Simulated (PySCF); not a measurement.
Gas-phase reaction: GeH₂Cl₂ + GeH₄ = 2 GeH₃Cl

Method: PySCF energies (xtb for GFN2) plus ideal-gas RRHO corrections (1 bar). † marks an energy on the PBE0/def2-TZVP geometry and frequencies; other levels use their own. CCSD(T) freezes the core. 6-31G* has spherical d functions here. All species are closed-shell singlets. Ge: all electrons, no relativistic terms. CCSD(T) isn't extrapolated to the basis-set limit.

HF/6-31G* gives ΔH°(298 K) = -4 kJ.

Question: What do CCSD(T)/def2-TZVPP†, LDA/def2-TZVP†, GFN2-xTB give?

Answer: CCSD(T)/def2-TZVPP†: 5 kJ; LDA/def2-TZVP†: 9 kJ; GFN2-xTB: -6 kJ. For scale, ΔH°(298 K) is -4 kJ at this level, 5 kJ at ωB97M-V/def2-TZVP†, and runs from -6 to 9 kJ over the 20 levels computed († marks an energy on the PBE0/def2-TZVP geometry).
